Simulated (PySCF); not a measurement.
Gas-phase reaction: In(CH3)2NH2 + C4H8 (isobutene) = InH3 + CH3CN + C4H10 (n-butane)

Energies from PySCF, thermal terms from the rigid-rotor harmonic-oscillator model, ideal gas at 1 bar. † marks an energy on the PBE0/def2-TZVP geometry and frequencies; other levels use their own. MP2 freezes the core. All species are closed-shell singlets. In: scalar-relativistic def2 core potential, no spin-orbit coupling. In(CH3)2NH2, InH3: computed as isolated molecules; such fragments, hydroxides, amides, oligomers or adducts are transient or little studied in the gas. MP2 isn't extrapolated to the basis-set limit.

| level | ΔH°(298 K), kJ |
|---|---|
| MP2/def2-SVP† | ? |
| PBE0/def2-SVP† | ? |
| PBE0/def2-TZVP | 101 |
| r2SCAN/def2-TZVP† | ? |
| ωB97M-V/def2-TZVP† | 93 |
| ωB97X-V/def2-TZVP† | 91 |

Task: What belongs in the gaps?

Result: 
- MP2/def2-SVP†, ΔH°(298 K), kJ: 54
- PBE0/def2-SVP†, ΔH°(298 K), kJ: 78
- r2SCAN/def2-TZVP†, ΔH°(298 K), kJ: 106
